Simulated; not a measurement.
Molecule: C₂HO₂, charge 0, multiplicity 2. It need not be the lowest isomer of its formula. SMILES: O=[C]C=O
Structure (B3LYP-D3(BJ)/def2-TZVP minimum search):
```
C
O 1 1.2508
C 1 1.3885 2 119.55
O 3 1.1520 2 148.82 1 180.00
H 1 1.0969 2 125.21 3 180.00
```
Charge 0, spin multiplicity 2.

Q: Give the harmonic wavenumbers at B3LYP-D3(BJ)/def2-TZVP (finite differences of forces, unscaled).

A: 188, 256, 681, 779, 992, 1343, 1464, 2161, 3015 cm⁻¹. Zero-point energy 15.6 kcal/mol.

Q: From these and the geometry, give the ideal-gas thermochemistry at 298.15 K and 1 atm (rigid rotor, harmonic oscillator).

A: Point group Cs, rotational symmetry number 1. Rotational constants 56.76, 5.064, 4.649 GHz. S(trans) 38.04, S(rot) 23.00, S(vib) 4.62, S(elec, spin only) 1.38, S 67.0 cal/(mol K). H(298) - H(0) 3.20 kcal/mol; G - E(el) -1.2 kcal/mol.
